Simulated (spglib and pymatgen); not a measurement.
Total pair distribution g(r) of the ideal crystal, all pairs weighted alike, broadened by a Gaussian of σ = 0.08 Å:

(r (Å), g(r)): (2.4, 0.00); (2.5, 0.01); (2.6, 0.30); (2.7, 2.79); (2.8, 5.65); (2.9, 2.83); (3.0, 0.43); (3.1, 0.02); (3.2, 0.00); (3.3, 0.00); (3.4, 0.00); (3.5, 0.01); (3.6, 0.29); (3.7, 1.92); (3.8, 2.66); (3.9, 0.82); (4.0, 0.80); (4.1, 2.30); (4.2, 1.81); (4.3, 2.20); (4.4, 2.56); (4.5, 0.73); (4.6, 0.28); (4.7, 1.34); (4.8, 1.58); (4.9, 0.39); (5.0, 0.02); (5.1, 0.00); (5.2, 0.00); (5.3, 0.03); (5.4, 0.47); (5.5, 1.63); (5.6, 1.45); (5.7, 0.35); (5.8, 0.03); (5.9, 0.18); (6.0, 0.89)

**Question.** Pick the candidate that matches the pair distribution.
A. BiSb, R3m, hexagonal axes (No. 160), a = b = 4.4526 Å, c = 11.9255 Å, α = β = 90.00°, γ = 120.00°
B. Sb2Au, Pa-3 (No. 205), a = b = c = 6.7357 Å, α = β = γ = 90.00°
C. InSb, F-43m (No. 216), a = b = c = 6.6332 Å, α = β = γ = 90.00°
D. AuCl, I4₁/amd, origin choice 1 (No. 141), a = b = 6.9037 Å, c = 8.6408 Å, α = β = γ = 90.00°

**Answer.** B, Sb2Au, Pa-3 (No. 205), a = b = c = 6.7357 Å, α = β = γ = 90.00°

Other candidates: AuCl, DFT-relaxed, Materials Project mp-32780; BiSb, DFT-relaxed, Materials Project mp-1227290; InSb, DFT-relaxed, Materials Project mp-20012.

Structure: Materials Project mp-738, relaxed with DFT. Analysis: spglib and pymatgen, 0.01 Å.
